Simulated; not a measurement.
This concerns the energy change on adding 2 O to slab B from O2 (gas). Reaction: cell B + O2 (gas) → cell A. The sign is products less reactants.

Cell A: a slab of TiN (rock salt, Fm-3m) cut along (100), 34 atoms, square cell of 6.01 Å (36.1 Å²), symmetry P4mm, 8.6 Å thick under 15 Å of vacuum, in-plane vectors held at the crystal's; planes from bottom to top: Ti4N4 × 3 | Ti2N4 | Ti2 | O2, its two faces unlike (dipole correction applied); added, foreign or displaced atoms, above the top plane: two times O bound to 1 Ti at 1.62 Å; partly filled levels (a metallic host or states in the gap) with PBE; against B it holds 2 O more, on a cell with eight atoms a plane; spin state with PBE: run without spin, k-point mesh 4×4×1.
```yaml
crystal:
  lattice:
    - [6.00621, 0.00000, 0.00000]
    - [0.00000, 6.00621, 0.00000]
    - [0.00000, 0.00000, 24.09289]
  atoms:
    - { symbol: Ti, position: [0.00000, 0.00000, 0.33457] }
    - { symbol: N, position: [0.25000, 0.25000, 0.32633] }
    - { symbol: Ti, position: [0.25000, 0.25000, 0.41658] }
    - { symbol: N, position: [0.00000, 0.00000, 0.41692] }
    - { symbol: Ti, position: [0.00000, 0.00000, 0.50653] }
    - { symbol: N, position: [0.25000, 0.25000, 0.50411] }
    - { symbol: Ti, position: [0.25000, 0.25000, 0.61599] }
    - { symbol: N, position: [0.00000, 0.00000, 0.59313] }
    - { symbol: Ti, position: [0.00000, 0.50000, 0.33457] }
    - { symbol: N, position: [0.25000, 0.75000, 0.32863] }
    - { symbol: Ti, position: [0.25000, 0.75000, 0.42057] }
    - { symbol: N, position: [0.00000, 0.50000, 0.41692] }
    - { symbol: Ti, position: [0.00000, 0.50000, 0.50653] }
    - { symbol: N, position: [0.25000, 0.75000, 0.50776] }
    - { symbol: Ti, position: [0.25000, 0.75000, 0.59051] }
    - { symbol: N, position: [0.00000, 0.50000, 0.59313] }
    - { symbol: Ti, position: [0.50000, 0.00000, 0.33457] }
    - { symbol: N, position: [0.75000, 0.25000, 0.32863] }
    - { symbol: Ti, position: [0.75000, 0.25000, 0.42057] }
    - { symbol: N, position: [0.50000, 0.00000, 0.41692] }
    - { symbol: Ti, position: [0.50000, 0.00000, 0.50653] }
    - { symbol: N, position: [0.75000, 0.25000, 0.50776] }
    - { symbol: Ti, position: [0.75000, 0.25000, 0.59051] }
    - { symbol: N, position: [0.50000, 0.00000, 0.59313] }
    - { symbol: Ti, position: [0.50000, 0.50000, 0.33457] }
    - { symbol: N, position: [0.75000, 0.75000, 0.32633] }
    - { symbol: Ti, position: [0.75000, 0.75000, 0.41658] }
    - { symbol: N, position: [0.50000, 0.50000, 0.41692] }
    - { symbol: Ti, position: [0.50000, 0.50000, 0.50653] }
    - { symbol: N, position: [0.75000, 0.75000, 0.50411] }
    - { symbol: Ti, position: [0.75000, 0.75000, 0.61599] }
    - { symbol: N, position: [0.50000, 0.50000, 0.59313] }
    - { symbol: O, position: [0.25000, 0.25000, 0.68326] }
    - { symbol: O, position: [0.75000, 0.75000, 0.68326] }
```

Cell B: a slab of TiN (rock salt, Fm-3m) cut along (100), 32 atoms, square cell of 6.01 Å (36.1 Å²), symmetry P4/nmm, 6.4 Å thick under 16 Å of vacuum, in-plane vectors held at the crystal's; planes from bottom to top: Ti4N4 × 4; all atoms within 0.5 Å of the crystal's sites, so no reconstruction; partly filled levels (a metallic host or states in the gap) with PBE; spin state with PBE: run without spin, k-point mesh 4×4×1.
```yaml
crystal:
  lattice:
    - [6.00621, 0.00000, 0.00000]
    - [0.00000, 6.00621, 0.00000]
    - [0.00000, 0.00000, 22.37055]
  atoms:
    - { symbol: Ti, position: [0.00000, 0.00000, 0.36377] }
    - { symbol: N, position: [0.25000, 0.25000, 0.35603] }
    - { symbol: Ti, position: [0.25000, 0.25000, 0.45524] }
    - { symbol: N, position: [0.00000, 0.00000, 0.45106] }
    - { symbol: Ti, position: [0.00000, 0.00000, 0.54476] }
    - { symbol: N, position: [0.25000, 0.25000, 0.54894] }
    - { symbol: Ti, position: [0.25000, 0.25000, 0.63623] }
    - { symbol: N, position: [0.00000, 0.00000, 0.64397] }
    - { symbol: Ti, position: [0.00000, 0.50000, 0.36377] }
    - { symbol: N, position: [0.25000, 0.75000, 0.35603] }
    - { symbol: Ti, position: [0.25000, 0.75000, 0.45524] }
    - { symbol: N, position: [0.00000, 0.50000, 0.45106] }
    - { symbol: Ti, position: [0.00000, 0.50000, 0.54476] }
    - { symbol: N, position: [0.25000, 0.75000, 0.54894] }
    - { symbol: Ti, position: [0.25000, 0.75000, 0.63623] }
    - { symbol: N, position: [0.00000, 0.50000, 0.64397] }
    - { symbol: Ti, position: [0.50000, 0.00000, 0.36377] }
    - { symbol: N, position: [0.75000, 0.25000, 0.35603] }
    - { symbol: Ti, position: [0.75000, 0.25000, 0.45524] }
    - { symbol: N, position: [0.50000, 0.00000, 0.45106] }
    - { symbol: Ti, position: [0.50000, 0.00000, 0.54476] }
    - { symbol: N, position: [0.75000, 0.25000, 0.54894] }
    - { symbol: Ti, position: [0.75000, 0.25000, 0.63623] }
    - { symbol: N, position: [0.50000, 0.00000, 0.64397] }
    - { symbol: Ti, position: [0.50000, 0.50000, 0.36377] }
    - { symbol: N, position: [0.75000, 0.75000, 0.35603] }
    - { symbol: Ti, position: [0.75000, 0.75000, 0.45524] }
    - { symbol: N, position: [0.50000, 0.50000, 0.45106] }
    - { symbol: Ti, position: [0.50000, 0.50000, 0.54476] }
    - { symbol: N, position: [0.75000, 0.75000, 0.54894] }
    - { symbol: Ti, position: [0.75000, 0.75000, 0.63623] }
    - { symbol: N, position: [0.50000, 0.50000, 0.64397] }
```

Reference: an isolated O2 molecule (triplet) in a box of 11 × 11 × 13 Å.

Computed with an electronic-structure code (plane waves, PAW), the program's default PAW set, cutoff 420 eV, 500 eV for r2SCAN. The structures are at rest with PBE, within the held lattices; other levels are single points on them. Neutral cells; Fermi-Dirac smearing of at most 0.05 eV in the solids, energies taken to zero width. The lattices are those relaxed with PBE, so at other levels the solids can be strained, which adds to the spread. Larger cells are relaxed from a start prepared with the learned potential CHGNet, on a coarser mesh till forces fall under 0.03 eV/Å, which some starts already meet. A dispersion term (D3(BJ), or D4 for r2SCAN) was computed beside these levels and is taken off wherever the name lacks it. No zero-point or thermal terms. The structures are the rest points that the relaxations reached, not proven lowest. No correction for cell size. Cell A has symmetry P4mm and got no random move, so less symmetric positions, which may lie lower, weren't tried.

Estimate the value that PBE returns for this input.

-5.20 eV, for cell B + O2 (gas) → cell A.

How does the value move with the functional?


```
Functional  value (eV)  less PBE
----------  ----------  --------
r2SCAN           -5.76     -0.56
```

The levels span 0.56 eV, from r2SCAN (-5.76) to PBE (-5.20).

The program is a code for electronic structure.
